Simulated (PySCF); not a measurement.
Gas-phase reaction: SeF4 + GeH2F2 ⇌ GeSe + 3 F2 + H2

Method: PySCF energies plus ideal-gas RRHO corrections (1 bar). † marks an energy on the PBE0/def2-TZVP geometry and frequencies; other levels use their own. CCSD(T) freezes the core. 6-31G* has spherical d functions here. All species are closed-shell singlets. Ge, Se: all electrons, no relativistic terms. GeH2F2: computed as isolated molecules; such fragments, hydroxides, amides, oligomers or adducts are transient or little studied in the gas. CCSD(T) isn't extrapolated to the basis-set limit.

r2SCAN/def2-TZVP† gives ΔH°(298 K) = 1511 kJ.

Problem. What do PBE/def2-TZVP†, CCSD(T)/def2-TZVPP†, HF/6-31G* give?

Solution. PBE/def2-TZVP†: 1428 kJ; CCSD(T)/def2-TZVPP†: 1460 kJ; HF/6-31G*: 1440 kJ. For scale, ΔH°(298 K) is 1511 kJ at this level, 1497 kJ at ωB97M-V/def2-TZVP†, and runs from 1295 to 1581 kJ over the 20 levels computed.
